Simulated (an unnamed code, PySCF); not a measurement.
p-xylylene (C₈H₈), SMILES C=c1ccc(=C)cc1. Atoms are numbered in the order given.

```xyz
16

C      0.0000     0.0000    -2.8056
C      0.0000     0.0000    -1.4492
C      0.0000     1.2405    -0.6758
C      0.0000     1.2405     0.6758
C      0.0000     0.0000     1.4492
C      0.0000     0.0000     2.8056
C      0.0000    -1.2405     0.6758
C      0.0000    -1.2405    -0.6758
H      0.0000     0.9341    -3.3725
H      0.0000    -0.9341    -3.3725
H      0.0000     2.1844    -1.2276
H      0.0000     2.1844     1.2276
H      0.0000    -0.9341     3.3725
H      0.0000     0.9341     3.3725
H      0.0000    -2.1844     1.2276
H      0.0000    -2.1844    -1.2276
```

Geometry optimised at B3LYP-D3(BJ)/def2-SVP.

Two levels are set side by side: PBE-D3(BJ)/def2-SVP (unnamed code) and B3LYP-D3(BJ)/def2-SVP (unnamed code). Each level has its own optimised geometry; the coordinates shown are those of the second. Frequencies come from the Hessian of PySCF at each geometry. Differences are taken from unrounded values.

```csv
quantity,B3LYP-D3(BJ)
mean bond length (Å),1.250
bond C1–C2 (Å),1.356
bond C2–C3 (Å),1.462
bond C2–C8 (Å),1.462
bond C3–C4 (Å),1.352
bond C4–C5 (Å),1.462
bond C5–C6 (Å),1.356
bond C5–C7 (Å),1.462
bond C7–C8 (Å),1.352
bond C1–H9 (Å),1.093
bond C1–H10 (Å),1.093
bond C3–H11 (Å),1.093
bond C4–H12 (Å),1.093
bond C6–H13 (Å),1.093
bond C6–H14 (Å),1.093
bond C7–H15 (Å),1.093
bond C8–H16 (Å),1.093
highest harmonic wavenumber (cm⁻¹),3245
mean harmonic wavenumber (cm⁻¹),1383
zero-point energy (kcal/mol),83.06
```

What does PBE-D3(BJ) give, and how far is it from B3LYP-D3(BJ)? (An estimate is asked for; the answer gives what the named calculation found.)


| quantity | PBE-D3(BJ) | PBE-D3(BJ) minus B3LYP-D3(BJ) |
|---|---|---|
| mean bond length (Å) | 1.257 | 0.007 |
| bond C1–C2 (Å) | 1.369 | 0.012 |
| bond C2–C3 (Å) | 1.461 | -0.001 |
| bond C2–C8 (Å) | 1.461 | -0.001 |
| bond C3–C4 (Å) | 1.363 | 0.011 |
| bond C4–C5 (Å) | 1.461 | -0.001 |
| bond C5–C6 (Å) | 1.369 | 0.012 |
| bond C5–C7 (Å) | 1.461 | -0.001 |
| bond C7–C8 (Å) | 1.363 | 0.011 |
| bond C1–H9 (Å) | 1.101 | 0.008 |
| bond C1–H10 (Å) | 1.101 | 0.008 |
| bond C3–H11 (Å) | 1.101 | 0.008 |
| bond C4–H12 (Å) | 1.101 | 0.008 |
| bond C6–H13 (Å) | 1.101 | 0.008 |
| bond C6–H14 (Å) | 1.101 | 0.008 |
| bond C7–H15 (Å) | 1.101 | 0.008 |
| bond C8–H16 (Å) | 1.101 | 0.008 |
| highest harmonic wavenumber (cm⁻¹) | 3185 | -60 |
| mean harmonic wavenumber (cm⁻¹) | 1345 | -38 |
| zero-point energy (kcal/mol) | 80.78 | -2.28 |

GGA bonds tend to be longer and softer than those of functionals with exact exchange. Differences between two approximate levels are no errors against the true value.
